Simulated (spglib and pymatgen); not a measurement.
Ce(ErS₂)₃: one structure

```yaml
crystal:
  lattice:
    - [11.00379, 0.00000, 0.00000]
    - [0.00000, 3.94896, 0.00000]
    - [-3.60549, 0.00000, 10.66948]
  atoms:
    - { symbol: Ce, position: [0.55010, 0.75000, 0.19460] }
    - { symbol: Ce, position: [0.44990, 0.25000, 0.80540] }
    - { symbol: Er, position: [0.17910, 0.75000, 0.00070] }
    - { symbol: Er, position: [0.82090, 0.25000, 0.99930] }
    - { symbol: Er, position: [0.94280, 0.75000, 0.33340] }
    - { symbol: Er, position: [0.05720, 0.25000, 0.66660] }
    - { symbol: Er, position: [0.66100, 0.75000, 0.58740] }
    - { symbol: Er, position: [0.33900, 0.25000, 0.41260] }
    - { symbol: S, position: [0.97840, 0.75000, 0.11200] }
    - { symbol: S, position: [0.02160, 0.25000, 0.88800] }
    - { symbol: S, position: [0.30350, 0.75000, 0.25030] }
    - { symbol: S, position: [0.69650, 0.25000, 0.74970] }
    - { symbol: S, position: [0.89350, 0.75000, 0.55800] }
    - { symbol: S, position: [0.10650, 0.25000, 0.44200] }
    - { symbol: S, position: [0.41780, 0.75000, 0.59220] }
    - { symbol: S, position: [0.58220, 0.25000, 0.40780] }
    - { symbol: S, position: [0.23200, 0.75000, 0.77020] }
    - { symbol: S, position: [0.76800, 0.25000, 0.22980] }
    - { symbol: S, position: [0.62030, 0.75000, 0.96460] }
    - { symbol: S, position: [0.37970, 0.25000, 0.03540] }
```

Task: Convert this structure to an XYZ file.

Result: 
```xyz
20
Lattice="11.0038 0.0000 0.0000 0.0000 3.9490 0.0000 -3.6055 0.0000 10.6695" Properties=species:S:1:pos:R:3 pbc="T T T"
Ce     5.3516     2.9617     2.0763
Ce     2.0467     0.9872     8.5932
Er     1.9683     2.9617     0.0075
Er     5.4301     0.9872    10.6620
Er     9.1723     2.9617     3.5572
Er    -1.7740     0.9872     7.1123
Er     5.1556     2.9617     6.2673
Er     2.2427     0.9872     4.4022
S     10.3623     2.9617     1.1950
S     -2.9640     0.9872     9.4745
S      2.4372     2.9617     2.6706
S      4.9611     0.9872     7.9989
S      7.8200     2.9617     5.9536
S     -0.4217     0.9872     4.7159
S      2.4622     2.9617     6.3185
S      4.9361     0.9872     4.3510
S     -0.2241     2.9617     8.2176
S      7.6224     0.9872     2.4518
S      3.3478     2.9617    10.2918
S      4.0505     0.9872     0.3777
```

The structure is the DFT-relaxed one (GGA, GGA+U or r2SCAN) of Materials Project entry mp-1189064. Worked out with spglib and pymatgen to 0.01 Å.
